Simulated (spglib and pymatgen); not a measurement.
Space group Immm (No. 71); a = 7.384 Å, b = 8.099 Å, c = 13.048 Å, α = β = γ = 90.00°

```json
[
 {"atom": "Rb", "site": "4f", "symmetry": "2mm", "x": "0.2346", "y": "0.5000", "z": "0.0000"},
 {"atom": "Li", "site": "4h", "symmetry": "m2m", "x": "0.5000", "y": "0.1580", "z": "0.0000"},
 {"atom": "Li", "site": "8l", "symmetry": "m..", "x": "0.0000", "y": "0.3544", "z": "0.2304"},
 {"atom": "Li", "site": "16o", "symmetry": "1", "x": "0.2717", "y": "0.1564", "z": "0.1349"},
 {"atom": "Pb", "site": "4i", "symmetry": "mm2", "x": "0.0000", "y": "0.0000", "z": "0.2716"},
 {"atom": "Pb", "site": "2a", "symmetry": "mmm", "x": "0.0000", "y": "0.0000", "z": "0.0000"},
 {"atom": "O", "site": "8m", "symmetry": ".m.", "x": "0.2917", "y": "0.0000", "z": "0.2509"},
 {"atom": "O", "site": "4e", "symmetry": "2mm", "x": "0.2949", "y": "0.0000", "z": "0.0000"},
 {"atom": "O", "site": "8l", "symmetry": "m..", "x": "0.0000", "y": "0.1867", "z": "0.1271"},
 {"atom": "O", "site": "8l", "symmetry": "m..", "x": "0.0000", "y": "0.2181", "z": "0.3707"}
]
```

With the formal charges Rb +1, Li +1, Pb +4, O -2, give the electrostatic site potentials and the Ewald energy per formula unit.

Ewald energy -647.55 eV per Rb2Li14Pb3O14 (-62479 kJ/mol). Potentials: Rb (4f) -7.84 V, Li (4h) -17.63 V, Li (8l) -16.12 V, Li (16o) -14.34 V, Pb (4i) -36.04 V, Pb (2a) -35.80 V, O (8m) 22.18 V, O (4e) 21.90 V, O (8l at 0.000, 0.187, 0.127) 24.18 V, O (8l at 0.000, 0.218, 0.371) 21.87 V (zero of potential: the cell average). This is the point-charge term alone, without repulsion, polarisation or covalency.

The structure is the DFT-relaxed one (GGA, GGA+U or r2SCAN) of Materials Project entry mp-504810. (spglib and pymatgen; tolerance 0.01 Å.)
